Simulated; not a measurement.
# Quick settings and what they miss: Rb2NaAlF6 (P1, 10 atoms in the cell)

Self-consistent single point.

```
Rb2NaAlF6
1.0
    0.00000     4.22464     4.22464
    4.22464     0.00000     4.22464
    4.22464     4.22464     0.00000
Rb Na Al F
2 1 1 6
Direct
  0.74140   0.74100   0.77513
  0.25932   0.23706   0.23753
  0.52911   0.51626   0.48395
  0.99503   0.00192   0.00329
  0.79335   0.21504   0.22469
  0.19978   0.79473   0.76378
  0.21257   0.78424   0.21465
  0.77273   0.21673   0.81201
  0.22676   0.20888   0.76688
  0.76997   0.78414   0.21808
```

Method: LDA (PW92), default PAW files made with PBE (plane waves).

Base settings: basis.ecutwfc = 420 eV; kpoints.mp_grid.grid = 5 5 5; hamiltonian.xc = lda; hamiltonian.pseudopotentials = {kind: paw} (the program's default PAW files); scf.occupations.method = gaussian; scf.occupations.width = 0.01 eV.

Tight run (finer mesh or higher cutoff; not a proven limit): basis.ecutwfc: 420 eV → 590 eV; kpoints.mp_grid.grid: 5 5 5 → 7 7 7; scf.convergence.dr2_threshold: default (1e-07 eV) → 1e-09 eV. It gave top of the valence band (on the code's own zero) 1.56 eV; gap on the k-point mesh 6.31 eV; pressure -5.10 GPa; largest force (vector length) 0.940 eV/Å.

Quick runs, as changes from the base:
- A: the base itself
- B: basis.ecutwfc: 420 eV → 295 eV; kpoints.mp_grid.grid: 5 5 5 → 4 4 4; hamiltonian.xc: lda → pbesol; scf.occupations.method: gaussian → methfessel_paxton; scf.occupations.width: 0.01 eV → 0.5 eV; scf.convergence.dr2_threshold: default (1e-07 eV) → 0.001 eV [PBEsol]
- C: basis.ecutwfc: 420 eV → 210 eV; kpoints.mp_grid.grid: 5 5 5 → 4 4 4; scf.occupations.width: 0.01 eV → 0.136 eV; kpoints.mp_grid.shift: default → 0.5 0.5 0.5; scf.convergence.dr2_threshold: default (1e-07 eV) → 0.001 eV
- D: kpoints.mp_grid.grid: 5 5 5 → 4 4 4; hamiltonian.xc: lda → pbesol [PBEsol]

Dashes: energy of B, D, another energy zero.

Gaps are read on each run's own mesh, which may miss the band edges.

† marks runs with another functional, U, potentials or spin treatment: their distance from the tight run is not a convergence error alone.

The count of work is k-points × plane waves × bands × iterations; it is no time. 

Pressures in the table are the program's without its Pulay estimate, at a fixed set of plane waves; the tight run's value above holds the estimate.

The starting cell comes from a database of computed structures (which also holds hypothetical and non-ambient phases and stackings), without a prior relaxation at this level. Its atoms were displaced at random from the sites of space group no. 225. In the base run, with a pressure of about -5 GPa the cell is away from its equilibrium volume at this level.

```
run  energy less tight (meV/atom)  pressure less tight (GPa)  largest miss in a force vector (eV/Å)  gap on the mesh less tight (eV)  count of work / tight
---  ----------------------------  -------------------------  -------------------------------------  -------------------------------  ---------------------
A                             4.6                      -0.67                                  0.001                            0.000                   0.15
B†                              –                     -26.84                                  0.257                            0.237                  0.039
C                          5445.6                    -206.17                                  1.310                           -0.094                  0.023
D†                              –                       3.23                                  0.256                            0.206                  0.085
```

Among the runs at the tight run's level, the energy misses run from 4.6 to 5445.6 meV/atom.

Left out of this page: 2 runs of the series outside the window shown, repeating another row's setting, or not comparable.

Keys are those of the program.
